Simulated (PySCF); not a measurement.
PySCF input for Br3Si, SMILES Br[Si](Br)Br, multiplicity 2, PBE/def2-TZVP. Geometry optimised at PBE0-D3(BJ)/def2-SVP. The isomer is the one that the SMILES or the coordinates give; other isomers of the formula were not compared.

```python
import numpy as np
from pyscf import gto, scf, dft, lo
from pyscf.data import radii
from pyscf.prop.polarizability import uks as pol

mol = gto.M(
    atom='''
    Br    1.81957576    1.05053256   -0.08560659
    Si    0.00000000   -0.00000001    0.64204943
    Br   -0.00000000   -2.10106511   -0.08560659
    Br   -1.81957576    1.05053256   -0.08560659
    ''',
    basis='def2-TZVP',
    charge=0,
    spin=1,
    max_memory=1600,
    verbose=4,
)
mf = dft.UKS(mol, xc='pbe').density_fit(auxbasis='def2-universal-jkfit')
mf.grids.level = 3
mf.conv_tol = 1e-10
mf.max_cycle = 100
mf.kernel()
fine, coarse = mf.grids, dft.Grids(mol).set(level=1).build(with_non0tab=True)
for _ in range(3):  # follow internal instabilities
    mf.grids = coarse
    mo, _, stable, _ = mf.stability(return_status=True, nroots=4)
    mf.grids = fine
    if stable:
        break
    mf.kernel(mf.make_rdm1(mo, mf.mo_occ))
mf.analyze()

# [left out here: the lines that compute and print the populations, bond orders and multipoles]
```

Output:

```
[...]
spin_pop of  2 Br 5px       0.00002
spin_pop of  2 Br 5py      -0.00002
spin_pop of  2 Br 5pz       0.00118
spin_pop of  2 Br 6px      -0.00000
spin_pop of  2 Br 6py       0.00003
spin_pop of  2 Br 6pz      -0.00000
spin_pop of  2 Br 3dxy     -0.00000
spin_pop of  2 Br 3dyz     -0.00000
spin_pop of  2 Br 3dz^2    -0.00000
spin_pop of  2 Br 3dxz     -0.00000
spin_pop of  2 Br 3dx2-y2   -0.00000
spin_pop of  2 Br 4dxy     -0.00004
spin_pop of  2 Br 4dyz     -0.00055
spin_pop of  2 Br 4dz^2     0.00015
spin_pop of  2 Br 4dxz      0.00001
spin_pop of  2 Br 4dx2-y2   -0.00011
spin_pop of  2 Br 5dxy      0.00000
spin_pop of  2 Br 5dyz      0.00006
spin_pop of  2 Br 5dz^2    -0.00001
spin_pop of  2 Br 5dxz     -0.00001
spin_pop of  2 Br 5dx2-y2   -0.00000
spin_pop of  2 Br 6dxy      0.00000
spin_pop of  2 Br 6dyz     -0.00000
spin_pop of  2 Br 6dz^2    -0.00000
spin_pop of  2 Br 6dxz     -0.00000
spin_pop of  2 Br 6dx2-y2    0.00000
spin_pop of  2 Br 4f-3      0.00002
spin_pop of  2 Br 4f-2      0.00002
spin_pop of  2 Br 4f-1      0.00003
spin_pop of  2 Br 4f+0      0.00001
spin_pop of  2 Br 4f+1     -0.00000
spin_pop of  2 Br 4f+2      0.00004
spin_pop of  2 Br 4f+3      0.00001
spin_pop of  3 Br 1s       -0.00000
spin_pop of  3 Br 2s        0.00000
spin_pop of  3 Br 3s       -0.00002
spin_pop of  3 Br 4s        0.00039
spin_pop of  3 Br 5s        0.00019
spin_pop of  3 Br 6s        0.00001
spin_pop of  3 Br 2px       0.00000
spin_pop of  3 Br 2py       0.00000
spin_pop of  3 Br 2pz       0.00000
spin_pop of  3 Br 3px       0.00001
spin_pop of  3 Br 3py       0.00000
spin_pop of  3 Br 3pz       0.00002
spin_pop of  3 Br 4px       0.02218
spin_pop of  3 Br 4py       0.00634
spin_pop of  3 Br 4pz       0.08265
spin_pop of  3 Br 5px      -0.00001
spin_pop of  3 Br 5py       0.00001
spin_pop of  3 Br 5pz       0.00118
spin_pop of  3 Br 6px       0.00002
spin_pop of  3 Br 6py       0.00001
spin_pop of  3 Br 6pz      -0.00000
spin_pop of  3 Br 3dxy     -0.00000
spin_pop of  3 Br 3dyz     -0.00000
spin_pop of  3 Br 3dz^2    -0.00000
spin_pop of  3 Br 3dxz     -0.00000
spin_pop of  3 Br 3dx2-y2   -0.00000
spin_pop of  3 Br 4dxy     -0.00009
spin_pop of  3 Br 4dyz     -0.00013
spin_pop of  3 Br 4dz^2     0.00015
spin_pop of  3 Br 4dxz     -0.00041
spin_pop of  3 Br 4dx2-y2   -0.00006
spin_pop of  3 Br 5dxy     -0.00000
spin_pop of  3 Br 5dyz      0.00001
spin_pop of  3 Br 5dz^2    -0.00001
spin_pop of  3 Br 5dxz      0.00005
spin_pop of  3 Br 5dx2-y2    0.00000
spin_pop of  3 Br 6dxy      0.00000
spin_pop of  3 Br 6dyz     -0.00000
spin_pop of  3 Br 6dz^2    -0.00000
spin_pop of  3 Br 6dxz     -0.00000
spin_pop of  3 Br 6dx2-y2    0.00000
spin_pop of  3 Br 4f-3      0.00002
spin_pop of  3 Br 4f-2      0.00003
spin_pop of  3 Br 4f-1      0.00000
spin_pop of  3 Br 4f+0      0.00001
spin_pop of  3 Br 4f+1      0.00002
spin_pop of  3 Br 4f+2      0.00003
spin_pop of  3 Br 4f+3      0.00001
 ** Mulliken Spin Density (per atom)  **
spin density of  0 Br =      0.11256
spin density of  1 Si =      0.66232
spin density of  2 Br =      0.11256
spin density of  3 Br =      0.11256
 ** Mulliken pop alpha/beta on meta-lowdin orthogonal AOs **
 ** Mulliken pop       alpha | beta **
pop of  0 Br 1s        0.99999 | 0.99999
pop of  0 Br 2s        0.99961 | 0.99961
pop of  0 Br 3s        0.99928 | 0.99929
pop of  0 Br 4s        0.95822 | 0.95783
pop of  0 Br 5s        0.00104 | 0.00084
pop of  0 Br 6s        0.00094 | 0.00093
pop of  0 Br 2px       0.99999 | 0.99999
pop of  0 Br 2py       0.99999 | 0.99999
pop of  0 Br 2pz       0.99999 | 0.99999
pop of  0 Br 3px       0.99984 | 0.99983
pop of  0 Br 3py       0.99986 | 0.99986
pop of  0 Br 3pz       0.99987 | 0.99985
pop of  0 Br 4px       0.80901 | 0.78683
pop of  0 Br 4py       0.90666 | 0.90032
pop of  0 Br 4pz       0.95363 | 0.87098
pop of  0 Br 5px       0.00118 | 0.00119
pop of  0 Br 5py       0.00093 | 0.00092
pop of  0 Br 5pz       0.00167 | 0.00049
pop of  0 Br 6px       0.00028 | 0.00025
pop of  0 Br 6py       0.00018 | 0.00017
pop of  0 Br 6pz       0.00016 | 0.00017
pop of  0 Br 3dxy      0.99993 | 0.99993
pop of  0 Br 3dyz      0.99994 | 0.99994
pop of  0 Br 3dz^2     0.99994 | 0.99994
pop of  0 Br 3dxz      0.99993 | 0.99994
pop of  0 Br 3dx2-y2    0.99993 | 0.99993
pop of  0 Br 4dxy      0.00272 | 0.00282
pop of  0 Br 4dyz      0.00079 | 0.00092
pop of  0 Br 4dz^2     0.00121 | 0.00106
pop of  0 Br 4dxz      0.00180 | 0.00221
pop of  0 Br 4dx2-y2    0.00198 | 0.00204
pop of  0 Br 5dxy      0.00020 | 0.00020
pop of  0 Br 5dyz      0.00011 | 0.00010
pop of  0 Br 5dz^2     0.00015 | 0.00016
pop of  0 Br 5dxz      0.00020 | 0.00015
pop of  0 Br 5dx2-y2    0.00027 | 0.00027
pop of  0 Br 6dxy      0.00002 | 0.00002
pop of  0 Br 6dyz      0.00001 | 0.00001
pop of  0 Br 6dz^2     0.00001 | 0.00001
pop of  0 Br 6dxz      0.00001 | 0.00001
pop of  0 Br 6dx2-y2    0.00002 | 0.00001
pop of  0 Br 4f-3      0.00035 | 0.00033
pop of  0 Br 4f-2      0.00024 | 0.00021
pop of  0 Br 4f-1      0.00006 | 0.00005
pop of  0 Br 4f+0      0.00013 | 0.00012
pop of  0 Br 4f+1      0.00017 | 0.00015
pop of  0 Br 4f+2      0.00014 | 0.00011
pop of  0 Br 4f+3      0.00022 | 0.00020
pop of  1 Si 1s        0.99999 | 0.99999
pop of  1 Si 2s        0.99980 | 0.99980
pop of  1 Si 3s        0.79444 | 0.52620
pop of  1 Si 4s        0.00766 | 0.00379
pop of  1 Si 5s        0.00018 | 0.00015
pop of  1 Si 2px       0.99990 | 0.99990
pop of  1 Si 2py       0.99990 | 0.99990
pop of  1 Si 2pz       0.99991 | 0.99990
pop of  1 Si 3px       0.31100 | 0.30493
pop of  1 Si 3py       0.31100 | 0.30493
pop of  1 Si 3pz       0.58823 | 0.21277
pop of  1 Si 4px       0.00712 | 0.00702
pop of  1 Si 4py       0.00712 | 0.00702
pop of  1 Si 4pz       0.00168 | 0.00137
pop of  1 Si 5px       0.00021 | 0.00019
pop of  1 Si 5py       0.00021 | 0.00019
pop of  1 Si 5pz       0.00014 | 0.00010
pop of  1 Si 6px       0.00002 | 0.00002
pop of  1 Si 6py       0.00002 | 0.00002
pop of  1 Si 6pz       0.00004 | 0.00001
pop of  1 Si 3dxy      0.00764 | 0.00766
pop of  1 Si 3dyz      0.00643 | 0.00675
pop of  1 Si 3dz^2     0.00909 | 0.00589
pop of  1 Si 3dxz      0.00643 | 0.00675
pop of  1 Si 3dx2-y2    0.00764 | 0.00766
pop of  1 Si 4dxy      0.00112 | 0.00113
pop of  1 Si 4dyz      0.00026 | 0.00029
pop of  1 Si 4dz^2     0.00019 | 0.00010
pop of  1 Si 4dxz      0.00026 | 0.00029
pop of  1 Si 4dx2-y2    0.00112 | 0.00113
pop of  1 Si 4f-3      0.00088 | 0.00090
pop of  1 Si 4f-2      0.00010 | 0.00012
pop of  1 Si 4f-1      0.00033 | 0.00057
pop of  1 Si 4f+0      0.00069 | 0.00070
pop of  1 Si 4f+1      0.00033 | 0.00057
pop of  1 Si 4f+2      0.00010 | 0.00012
pop of  1 Si 4f+3      0.00057 | 0.00057
pop of  2 Br 1s        0.99999 | 0.99999
pop of  2 Br 2s        0.99961 | 0.99961
pop of  2 Br 3s        0.99928 | 0.99929
pop of  2 Br 4s        0.95822 | 0.95783
pop of  2 Br 5s        0.00104 | 0.00084
pop of  2 Br 6s        0.00094 | 0.00093
pop of  2 Br 2px       0.99999 | 0.99999
pop of  2 Br 2py       0.99999 | 0.99999
pop of  2 Br 2pz       0.99999 | 0.99999
pop of  2 Br 3px       0.99987 | 0.99987
pop of  2 Br 3py       0.99983 | 0.99982
pop of  2 Br 3pz       0.99987 | 0.99985
pop of  2 Br 4px       0.95548 | 0.95706
pop of  2 Br 4py       0.76018 | 0.73009
pop of  2 Br 4pz       0.95363 | 0.87098
pop of  2 Br 5px       0.00081 | 0.00079
pop of  2 Br 5py       0.00130 | 0.00132
pop of  2 Br 5pz       0.00167 | 0.00049
pop of  2 Br 6px       0.00013 | 0.00013
pop of  2 Br 6py       0.00032 | 0.00030
pop of  2 Br 6pz       0.00016 | 0.00017
pop of  2 Br 3dxy      0.99993 | 0.99994
pop of  2 Br 3dyz      0.99993 | 0.99993
pop of  2 Br 3dz^2     0.99994 | 0.99994
pop of  2 Br 3dxz      0.99994 | 0.99995
pop of  2 Br 3dx2-y2    0.99993 | 0.99993
pop of  2 Br 4dxy      0.00160 | 0.00164
pop of  2 Br 4dyz      0.00230 | 0.00286
pop of  2 Br 4dz^2     0.00121 | 0.00106
pop of  2 Br 4dxz      0.00028 | 0.00027
pop of  2 Br 4dx2-y2    0.00310 | 0.00321
pop of  2 Br 5dxy      0.00031 | 0.00031
pop of  2 Br 5dyz      0.00025 | 0.00018
pop of  2 Br 5dz^2     0.00015 | 0.00016
pop of  2 Br 5dxz      0.00007 | 0.00007
pop of  2 Br 5dx2-y2    0.00016 | 0.00016
pop of  2 Br 6dxy      0.00001 | 0.00001
pop of  2 Br 6dyz      0.00002 | 0.00002
pop of  2 Br 6dz^2     0.00001 | 0.00001
pop of  2 Br 6dxz      0.00001 | 0.00001
pop of  2 Br 6dx2-y2    0.00003 | 0.00002
pop of  2 Br 4f-3      0.00035 | 0.00033
pop of  2 Br 4f-2      0.00008 | 0.00006
pop of  2 Br 4f-1      0.00022 | 0.00019
pop of  2 Br 4f+0      0.00013 | 0.00012
pop of  2 Br 4f+1      0.00001 | 0.00001
pop of  2 Br 4f+2      0.00030 | 0.00026
pop of  2 Br 4f+3      0.00022 | 0.00020
pop of  3 Br 1s        0.99999 | 0.99999
pop of  3 Br 2s        0.99961 | 0.99961
pop of  3 Br 3s        0.99928 | 0.99929
pop of  3 Br 4s        0.95822 | 0.95783
pop of  3 Br 5s        0.00104 | 0.00084
pop of  3 Br 6s        0.00094 | 0.00093
pop of  3 Br 2px       0.99999 | 0.99999
pop of  3 Br 2py       0.99999 | 0.99999
pop of  3 Br 2pz       0.99999 | 0.99999
pop of  3 Br 3px       0.99984 | 0.99983
pop of  3 Br 3py       0.99986 | 0.99986
pop of  3 Br 3pz       0.99987 | 0.99985
pop of  3 Br 4px       0.80901 | 0.78683
pop of  3 Br 4py       0.90666 | 0.90032
pop of  3 Br 4pz       0.95363 | 0.87098
pop of  3 Br 5px       0.00118 | 0.00119
pop of  3 Br 5py       0.00093 | 0.00092
pop of  3 Br 5pz       0.00167 | 0.00049
pop of  3 Br 6px       0.00028 | 0.00025
pop of  3 Br 6py       0.00018 | 0.00017
pop of  3 Br 6pz       0.00016 | 0.00017
pop of  3 Br 3dxy      0.99993 | 0.99993
pop of  3 Br 3dyz      0.99994 | 0.99994
pop of  3 Br 3dz^2     0.99994 | 0.99994
pop of  3 Br 3dxz      0.99993 | 0.99994
pop of  3 Br 3dx2-y2    0.99993 | 0.99993
pop of  3 Br 4dxy      0.00272 | 0.00282
pop of  3 Br 4dyz      0.00079 | 0.00092
pop of  3 Br 4dz^2     0.00121 | 0.00106
pop of  3 Br 4dxz      0.00180 | 0.00221
pop of  3 Br 4dx2-y2    0.00198 | 0.00204
pop of  3 Br 5dxy      0.00020 | 0.00020
pop of  3 Br 5dyz      0.00011 | 0.00010
pop of  3 Br 5dz^2     0.00015 | 0.00016
pop of  3 Br 5dxz      0.00020 | 0.00015
pop of  3 Br 5dx2-y2    0.00027 | 0.00027
pop of  3 Br 6dxy      0.00002 | 0.00002
pop of  3 Br 6dyz      0.00001 | 0.00001
pop of  3 Br 6dz^2     0.00001 | 0.00001
pop of  3 Br 6dxz      0.00001 | 0.00001
pop of  3 Br 6dx2-y2    0.00002 | 0.00001
pop of  3 Br 4f-3      0.00035 | 0.00033
pop of  3 Br 4f-2      0.00024 | 0.00021
pop of  3 Br 4f-1      0.00006 | 0.00005
pop of  3 Br 4f+0      0.00013 | 0.00012
pop of  3 Br 4f+1      0.00017 | 0.00015
pop of  3 Br 4f+2      0.00014 | 0.00011
pop of  3 Br 4f+3      0.00022 | 0.00020
In total            60.00000 | 59.00000
 [note: PySCF takes these on meta-Lowdin orbitals]
 ** Mulliken atomic charges   ( Nelec_alpha | Nelec_beta ) **
charge of  0Br =     -0.17297  (    17.64276     17.53020 )
charge of  1Si =      0.51890  (     7.07171      6.40939 )
charge of  2Br =     -0.17297  (    17.64276     17.53020 )
charge of  3Br =     -0.17297  (    17.64276     17.53020 )
Dipole moment(X, Y, Z, Debye):  0.00000,  0.00002,  0.32349
Mulliken charges [-0.1226  0.3678 -0.1226 -0.1226] spin [0.1158 0.6527 0.1158 0.1158]
lowdin charges [ 0.2122 -0.6367  0.2122  0.2122] spin [0.119 0.643 0.119 0.119]
meta_lowdin charges [-0.173   0.5189 -0.173  -0.173 ] spin [0.1126 0.6623 0.1126 0.1126]
bond order Br1-Si2: Mayer 1.225, Wiberg (Lowdin) 1.902
bond order Br1-Br3: Mayer 0.054, Wiberg (Lowdin) 0.116
bond order Si2-Br3: Mayer 1.225, Wiberg (Lowdin) 1.902
bond order Br1-Br4: Mayer 0.054, Wiberg (Lowdin) 0.116
bond order Si2-Br4: Mayer 1.225, Wiberg (Lowdin) 1.902
bond order Br3-Br4: Mayer 0.054, Wiberg (Lowdin) 0.116
dipole / D [0.     0.     0.3235] traceless quadrupole (Buckingham) / D A [[-0.1984  0.     -0.    ]
 [ 0.     -0.1985  0.    ]
 [-0.      0.      0.3969]]
ESP charges [-0.0263  0.0774 -0.0248 -0.0263]
Isotropic polarizability 89.2914791134
Polarizability anisotropy 38.4438752751
```

The calculation finished and met its thresholds.
